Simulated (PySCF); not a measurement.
Orbital gap (eV) of eight boron compounds: PBE beside M06-2X, computed with PySCF for isolated molecules in the bases named; differences from unrounded values. The eight are the first of their class met in an unordered collection, after screening for sound electronic states; none was chosen by its value. Each molecule has one DFT geometry for both levels.

| molecule | basis | M06-2X | PBE | difference |
|---|---|---|---|---|
| C2H6BNO, SMILES NB1CCO1 | def2-TZVP | 10.47 | 6.27 | -4.20 |
| C₂H₅BFNO, SMILES NB1OC[C@@H]1F | def2-TZVP | 10.69 | 6.02 | -4.67 |
| C5H7BO, SMILES C[C@H]1COB1C#C | def2-TZVP | 8.85 | 4.49 | -4.36 |
| C2H3BO3, SMILES C1C(B(O)O1)=O | def2-TZVP | 7.75 | 2.67 | -5.08 |
| C₃H₄BNO₂, SMILES N1=CB(O)CC1=O | def2-TZVP | 7.13 | 2.22 | -4.92 |
| C2H5BO3, SMILES CB(O)C(=O)O | def2-TZVP | 9.14 | 3.96 | -5.18 |
| C₄H₄BNO, SMILES C#C[C@@H]1N=CB1O | def2-TZVP | 7.95 | 3.28 | -4.68 |
| C3H9BFN, SMILES B(NCC)(F)C | def2-TZVP | 10.25 | 6.24 | -4.01 |

PBE lies below M06-2X in 8 and above it in 0 of the eight; the mean signed difference is -4.64 and the largest -5.18 eV.
